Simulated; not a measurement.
Unnamed-code run on GaP (P1, 2 atoms in the cell): self-consistent single point.

Computed with PBE, PAW files (plane waves; the unnamed code).

```
CELL_PARAMETERS angstrom
      0.00000     2.72581     2.72581
      2.72581     0.00000     2.72581
      2.72581     2.72581     0.00000
ATOMIC_POSITIONS crystal
  Ga 0.00576 0.00272 0.99590
  P  0.24424 0.24728 0.25410
```

Reference input (self-consistent single point, DFT, HSE06, plane waves, PAW files made with PBE): basis.ecutwfc = 30.9 Ry; kpoints.mp_grid.grid = 6 6 6; kpoints.mp_grid.shift = 0.5 0.5 0.5; hamiltonian.xc = hse06; hamiltonian.pseudopotentials = {kind: paw} (the program's default PAW files); scf.occupations.method = gaussian; scf.occupations.width = 0.0007 Ry. This run's input differs from it in these lines:

Input for the unnamed code:
```diff
@@ -14,3 +14,3 @@
 hamiltonian:
-  xc: hse06
+  xc: pbe
   pseudopotentials: { paw: { folder: ./paw }, kind: paw }
```

Output, abridged:

```
SCF iter   1: F=—  HF=-4539.692122 eV  |F-HF|=—  |Δ(HF+E_count)|=         —  Δρ=4.63e-2  dr2=7.01e-1  ethr=3.10e-3  ⟨swp⟩=6.4  Hψ=9803  notcnv=0
all-band conjugate gradients solve this SCF's bands
preconditioner: auto → none
SCF iter   2: F=—  HF=-4539.551200 eV  |F-HF|=—  |Δ(HF+E_count)|=   1.41e-1  Δρ=2.16e-2  dr2=1.02e-1  ethr=3.10e-3  ⟨swp⟩=2.1  Hψ=2808  notcnv=0
SCF iter   3: F=—  HF=-4539.547867 eV  |F-HF|=—  |Δ(HF+E_count)|=   3.33e-3  Δρ=5.69e-3  dr2=1.25e-2  ethr=5.68e-4  ⟨swp⟩=3.0  Hψ=2808  notcnv=0
SCF iter   4: F=—  HF=-4539.544658 eV  |F-HF|=—  |Δ(HF+E_count)|=   3.21e-3  Δρ=2.22e-3  dr2=8.10e-4  ethr=6.94e-5  ⟨swp⟩=2.6  Hψ=2875  notcnv=0
SCF iter   5: F=—  HF=-4539.544248 eV  |F-HF|=—  |Δ(HF+E_count)|=   4.10e-4  Δρ=4.57e-4  dr2=3.43e-5  ethr=4.50e-6  ⟨swp⟩=2.0  Hψ=2812  notcnv=0
SCF iter   6: F=—  HF=-4539.544264 eV  |F-HF|=—  |Δ(HF+E_count)|=   1.56e-5  Δρ=4.02e-5  dr2=2.93e-7  ethr=1.90e-7  ⟨swp⟩=2.5  Hψ=2173  notcnv=0
SCF iter   7: F=-4539.544264 eV  HF=-4539.544264 eV  |F-HF|=1.64e-8  |Δ(HF+E_count)|=   7.07e-8  Δρ=5.38e-6  dr2=8.92e-9  ethr=5.56e-10  ⟨swp⟩=6.9  Hψ=7742  notcnv=0
SCF 1 converged in 7 iterations: F = -4539.544264 eV  dr2 = 8.92e-9
Free energy (F): -4539.544264 eV
Internal energy: -4539.544264 eV  (E = F + TS)
E sigma→0 (E₀):  -4539.544264 eV
Fermi energy:    7.957814 eV
--- Forces (eV/Å), atoms counted from 1 ---
  atom   1  Ga     0.06321033    -0.08093797    -0.46343851
  atom   2  P     -0.06321104     0.08093424     0.46342929
--- Stress (GPa, compression-positive) ---
        2.588097       1.345552       0.159150
        1.345552       2.587171      -0.290201
        0.159150      -0.290201       2.494073
  P = ⅓ Tr σ = 2.5564 GPa (25.564 kbar)
  The stress holds the Pulay correction. Without it, at fixed plane waves, as pw.x and ABINIT print it: P = 2.5287 GPa
```

The run converged in 7 iterations. Against the reference run the pressure goes from 0.75 to 2.56 GPa, the largest force goes from 0.498 to 0.475 eV/Å and the gap on the mesh goes from 2.407 to 1.741 eV.

The starting cell comes from a database of computed structures (which also holds hypothetical and non-ambient phases and stackings), without a prior relaxation at this level. Its atoms were displaced at random from the sites of space group no. 216. The unnamed code's pressure includes its estimate of the finite-basis (Pulay) stress. The shifted mesh does not hold Γ, so a gap read on it misses any band edge there.
